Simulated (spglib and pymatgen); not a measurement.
Film: PNO, I2₁2₁2₁ (No. 24), a = 4.4476 Å, b = 4.7771 Å, c = 7.0044 Å, α = β = γ = 90.00°.

Substrate: ZnO, P6₃mc (No. 186), a = b = 3.2373 Å, c = 5.2221 Å, α = β = 90.00°, γ = 120.00°; face (001).

Problem. Find a small coincidence cell for low-index faces of PNO on ZnO (001), and its misfit.

Solution. This is not unique; one that fits is lattice matching after Zur and McGill, cells up to 250 Å², about 3 % in length and 1 % in angle, strain as put on the film; geometry alone, chemistry at the interface ignored.

| film face | film meshes | substrate meshes | area (Å²) | side 1 (Å) | side 2 (Å) | angle (°) | strain 1 (%) | strain 2 (%) |
|---|---|---|---|---|---|---|---|---|
| (100) | 4 | 15 | 136.1 | 9.71 | 14.84 | 70.9 | +1.7 | +0.2 |
| (010) | none | – | – | – | – | – | – | – |
| (001) | 6 | 14 | 127.1 | 6.47 | 19.69 | 85.3 | -0.8 | +0.6 |
| (110) | 7 | 18 | 163.4 | 11.21 | 14.84 | 79.1 | +1.9 | +0.1 |

ZnO: The structure is the DFT-relaxed one (GGA, GGA+U or r2SCAN) of Materials Project entry mp-2133.

Coordinates from mp-753671 of the Materials Project (computed, not measured). Analysis: spglib and pymatgen, 0.01 Å.
